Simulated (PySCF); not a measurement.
Gas-phase reaction: 2 HSiNH2 → Si2N + 6 H + N

Method: PySCF energies plus ideal-gas RRHO corrections (1 bar). † marks an energy on the PBE0/def2-TZVP geometry and frequencies; other levels use their own. 6-31G* has spherical d functions here. Open shells (unrestricted): Si2N (multiplicity 2, electronic degeneracy 4), H (multiplicity 2), N (multiplicity 4); the rest are closed-shell singlets. Spin-orbit splitting is ignored; it lowers the true energy and changes the entropy of Si2N. B3LYP is the form with VWN-RPA correlation. HSiNH2: computed as isolated molecules; such fragments, hydroxides, amides, oligomers or adducts are transient or little studied in the gas. The harmonic model lacks anharmonicity and excited electronic states, which grow with temperature; levels with a mode under 35 cm⁻¹ are left out. Internal rotation in HSiNH2 is treated as a harmonic vibration of one conformer, which makes the entropy rough.

ΔH° and ΔS° at 298 K: B3LYP/6-31G* 1906 kJ, 607 J/K; B3LYP/def2-TZVP† 1943 kJ, 610 J/K; M06-2X/def2-TZVP† 1925 kJ, 610 J/K; PBE/def2-SVP 1915 kJ, 608 J/K; PBE/def2-TZVP† 1916 kJ, 610 J/K.

### Question
With the heat capacities included, give log10 K (1 bar) at 500, 600, 1000, 2000, 2500 K from B3LYP/6-31G*, B3LYP/def2-TZVP†, M06-2X/def2-TZVP†, PBE/def2-SVP, PBE/def2-TZVP†.

### Answer
```tsv
T (K)	B3LYP/6-31G*	B3LYP/def2-TZVP†	M06-2X/def2-TZVP†	PBE/def2-SVP	PBE/def2-TZVP†
500	-166.9	-170.5	-168.7	-167.8	-167.7
600	-133.4	-136.3	-134.8	-134.1	-134.0
1000	-65.8	-67.5	-66.6	-66.3	-66.1
2000	-14.6	-15.4	-14.9	-14.9	-14.7
2500	-4.3	-4.9	-4.5	-4.5	-4.3
```
